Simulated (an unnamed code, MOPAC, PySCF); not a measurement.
Isomers of C3H7F: 1 is C(C)(F)C, 2 is CCCF; one conformer of each (the lowest of an xTB search), B3LYP-D3(BJ)/def2-TZVP minima.
Isomer 1 (charge 0, multiplicity 1):
```xyz
11

C      1.230     0.157    -0.371
C      0.070    -0.298     0.488
C     -1.284     0.165    -0.004
F      0.069    -1.708     0.509
H      1.093    -0.176    -1.402
H      1.298     1.247    -0.366
H      2.168    -0.249     0.006
H      0.223     0.012     1.526
H     -2.077    -0.236     0.626
H     -1.450    -0.169    -1.030
H     -1.341     1.255     0.018
```
Isomer 2 (charge 0, multiplicity 1):
```xyz
11

C     -1.294    -0.191    -0.074
C      0.001     0.582     0.168
C      1.218    -0.286    -0.064
F      2.388     0.445     0.163
H     -2.164     0.445     0.096
H     -1.376    -1.051     0.594
H     -1.350    -0.561    -1.101
H      0.031     0.961     1.193
H      0.056     1.448    -0.495
H      1.233    -1.143     0.615
H      1.258    -0.650    -1.094
```

No zero-point or thermal terms.

Frozen-core correlation. Rows in 6-31G* carry no dispersion term and start afresh at each structure (6-31G* with six Cartesian d functions). The state that PM6 reach isn't checked.

Run with the unnamed code (Gaussian orbitals); MOPAC for PM6 (differences of heats of formation); PySCF for 6-31G* rows, the dispersion terms.

```tsv
level	electronic energy of isomer 2 less that of isomer 1 (kcal/mol)
PM6	4.50
HF/6-31G*	4.25
r2SCAN-D4/def2-TZVPP	5.18
B3LYP/6-31G*	4.79
BHLYP-D4/def2-TZVPP	4.49
CAM-B3LYP/def2-TZVPP	?
B2PLYP/def2-TZVPP	4.47
SCS-MP2/cc-pVTZ	4.26
CCSD/cc-pVDZ	4.29
```

Problem. Complete the blanks.

Solution. 
- CAM-B3LYP/def2-TZVPP, electronic energy of isomer 2 less that of isomer 1 (kcal/mol): 4.69

The unnamed code is an electronic-structure program.
